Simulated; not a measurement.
Consider Al vacancy in Ti2AlC (P6_3/mmc), neutral cell. The step: one Al atom jumps into the vacancy from a nearby Al site; the atom moves 3.14 Å along (-1.02, 0.00, 0.00) of the unit cell; the moving atom starts with neighbours Al at 3.00, Al at 3.04, Al at 3.05, Al at 3.09, Al at 3.11; 2 Ti at 2.88, 2 Ti at 2.89, 2 Ti at 2.90 Å and ends with Al at 3.00, Al at 3.04, Al at 3.05, Al at 3.09, Al at 3.11; 2 Ti at 2.88, 2 Ti at 2.89, 2 Ti at 2.90 Å. DFT values are from the program (plane-wave PAW, 420 eV unless said) in a cell of 72 host sites, spin-restricted, static, with no finite-size correction. Forms of the defect that were not tried may lie lower. For the PBE band: the saddle point's order was not checked, and it lies on a symmetry element of the cell, where a band can be held.

```
Level                                                                      Forward barrier (eV)  Cost of the band or of the saddle's single point
-------------------------------------------------------------------------  --------------------  ------------------------------------------------
CHGNet universal potential (has no charge state), its own band                             0.47                                                 -
PBE, a 2×2×1 k-point mesh through Γ, band relaxed                                          0.84                      very roughly 40 core-minutes
PBE, a 3×3×2 k-point mesh shifted by half a step along c, same geometries                  0.80                       very roughly 9 core-minutes
r2SCAN at 500 eV, a 2×2×1 k-point mesh through Γ, same geometries                          0.89             about 6 core-minutes (a rough figure)
```

The program is a quantum-chemistry and plane-wave code.
